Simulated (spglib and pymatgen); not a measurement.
# SrSn$_{3}$Pd structure problem

```cif
data_Pd2Sn6Sr2
_chemical_formula_sum 'Sr2 Sn6 Pd2'
_space_group_name_H-M_alt 'I4mm'
_space_group_IT_number 107
_space_group_name_Hall 'I 4 -2'
_cell_length_a 4.80538
_cell_length_b 4.80538
_cell_length_c 11.42262
_cell_angle_alpha 90.000
_cell_angle_beta 90.000
_cell_angle_gamma 90.000
loop_
_atom_site_label
_atom_site_type_symbol
_atom_site_symmetry_multiplicity
_atom_site_Wyckoff_symbol
_atom_site_fract_x
_atom_site_fract_y
_atom_site_fract_z
_atom_site_occupancy
Sr1 Sr 2 a 0.00000 0.00000 0.99695 1
Sn1 Sn 2 a 0.00000 0.00000 0.41127 1
Sn2 Sn 4 b 0.00000 0.50000 0.24569 1
Pd1 Pd 2 a 0.00000 0.00000 0.64087 1
```

Task: Which lines does a powder of this crystal give with neutron radiation (λ = 1.5401 Å)?

Result: Simulated powder pattern, neutron, λ = 1.5401 Å (kinematic, ideal powder, no thermal factors, coherent scattering alone; the 30 strongest lines at most, above 1 %, up to 2θ = 90°):

```tsv
2θ (°)	d (Å)	I/Imax (%)	hkl
26.20	3.398	6.8	(110)
29.91	2.984	41	(103)
30.58	2.920	100	(112)
31.29	2.856	10	(004)
37.39	2.403	78	(200)
41.25	2.186	33	(114)
43.83	2.063	31	(105)
48.59	1.872	34	(213)
49.52	1.839	18	(204)
53.90	1.699	41	(220)
55.25	1.661	25	(116)
58.94	1.565	38	(215)
62.87	1.476	11	(303)
63.25	1.469	57	(312)
63.66	1.460	12	(224)
65.27	1.428	7.9	(008)
70.06	1.341	29	(314)
71.61	1.316	8.1	(118)
71.91	1.312	14	(305)
75.49	1.258	18	(323)
77.71	1.227	25	(208)
77.74	1.227	10.0	(109)
79.73	1.201	24	(400)
80.84	1.188	30	(316)
83.97	1.151	24	(325)
87.42	1.114	15	(413)
87.75	1.111	19	(332)
88.12	1.107	8.1	(404)
89.58	1.093	22	(228)
89.60	1.093	17	(219)
```

Structure: Materials Project mp-30834, relaxed with DFT. By spglib and pymatgen, symprec 0.01 Å.
